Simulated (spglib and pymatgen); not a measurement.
Simulated powder pattern, Fe Kα, λ = 1.93735 Å (kinematic, ideal powder, no thermal factors, no anomalous dispersion; the 14 strongest lines at most, above 1 %, up to 2θ = 90°):

| 2θ (°) | I/Imax (%) |
|---|---|
| 38.07 | 48 |
| 38.26 | 100 |
| 38.37 | 50 |
| 38.57 | 99 |
| 55.16 | 50 |
| 55.76 | 23 |
| 68.71 | 20 |
| 69.10 | 11 |
| 69.32 | 19 |
| 69.33 | 21 |
| 69.52 | 20 |
| 69.71 | 21 |
| 81.91 | 15 |
| 82.69 | 16 |

**Question.** Which structure gives this pattern?
A. YSb(PbO3)2, C2/m (No. 12), a = 10.1776 Å, b = 5.9117 Å, c = 6.0063 Å, α = γ = 90.00°, β = 125.12°
B. TmSb(PbO3)2, R-3, hexagonal axes (No. 148), a = b = 5.9065 Å, c = 14.3323 Å, α = β = 90.00°, γ = 120.00°
C. SbPbBrO2, Cmcm (No. 63), a = 5.7572 Å, b = 12.9228 Å, c = 5.5699 Å, α = β = γ = 90.00°
D. TmSb(PbO3)2, C2/m (No. 12), a = 10.1428 Å, b = 5.8953 Å, c = 5.9406 Å, α = γ = 90.00°, β = 125.21°

**Answer.** D, TmSb(PbO3)2, C2/m (No. 12), a = 10.1428 Å, b = 5.8953 Å, c = 5.9406 Å, α = γ = 90.00°, β = 125.21°

Other candidates: SbPbBrO2, DFT-relaxed, Materials Project mp-1206466; YSb(PbO3)2, DFT-relaxed, Materials Project mp-1078392; TmSb(PbO3)2, DFT-relaxed, Materials Project mp-1080812.

Coordinates from mp-1079670 of the Materials Project (computed, not measured). Analysis: spglib and pymatgen, 0.01 Å.
